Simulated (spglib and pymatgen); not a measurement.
```cif
data_F6Rb2Rh
_chemical_formula_sum 'Rb2 Rh1 F6'
_space_group_name_H-M_alt 'P-3m1'
_space_group_IT_number 164
_space_group_name_Hall '-P 3 2"'
_cell_length_a 5.90695
_cell_length_b 5.90695
_cell_length_c 4.76739
_cell_angle_alpha 90.000
_cell_angle_beta 90.000
_cell_angle_gamma 120.000
loop_
_atom_site_label
_atom_site_type_symbol
_atom_site_symmetry_multiplicity
_atom_site_Wyckoff_symbol
_atom_site_fract_x
_atom_site_fract_y
_atom_site_fract_z
_atom_site_occupancy
Rb1 Rb 2 d 0.66667 0.33333 0.29168 1
Rh1 Rh 1 a 0.00000 0.00000 0.00000 1
F1 F 6 i 0.15684 0.31368 0.22383 1
```

Task: Do the factor-group analysis of the Γ-point phonons.

Result: Point group -3m, 9 atoms in the primitive cell, 27 modes. Γ = 3A1g + A2g + 4Eg + A1u + 4A2u + 5Eu. Acoustic: A2u + Eu. IR active: 3A2u + 4Eu. Raman active: 3A1g + 4Eg. Silent: A2g + A1u. (Labels as in phonopy's character tables, standard setting.)

Coordinates from mp-22214 of the Materials Project (computed, not measured). By spglib and pymatgen, symprec 0.01 Å.
